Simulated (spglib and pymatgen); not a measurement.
Zr₂SiTe₂As: one structure

```yaml
crystal:
  lattice:
    - [3.75252, 0.00000, 0.00000]
    - [0.00000, 3.75252, 0.00000]
    - [0.00000, 0.00000, 10.27706]
  atoms:
    - { symbol: Zr, position: [0.50000, 0.00000, 0.79618] }
    - { symbol: Zr, position: [0.00000, 0.50000, 0.20382] }
    - { symbol: Si, position: [0.50000, 0.50000, 0.00000] }
    - { symbol: Te, position: [0.50000, 0.00000, 0.33952] }
    - { symbol: Te, position: [0.00000, 0.50000, 0.66048] }
    - { symbol: As, position: [0.00000, 0.00000, 0.00000] }
```

Task: Compute the reciprocal basis b1, b2, b3 (a_i·b_j = 2π δ_ij).

Result: rows in 1/Å:
```
1.6744  0.0000  0.0000
0.0000  1.6744  0.0000
0.0000  0.0000  0.6114
```

Zone volume 1.714 Å⁻³.

Task: How many irreducible k-points remain of a Γ-centred 9×9×4 mesh, with time reversal?

Result: 45 of 324.

Coordinates from mp-1215465 of the Materials Project (computed, not measured). Analysis: spglib and pymatgen, 0.01 Å.
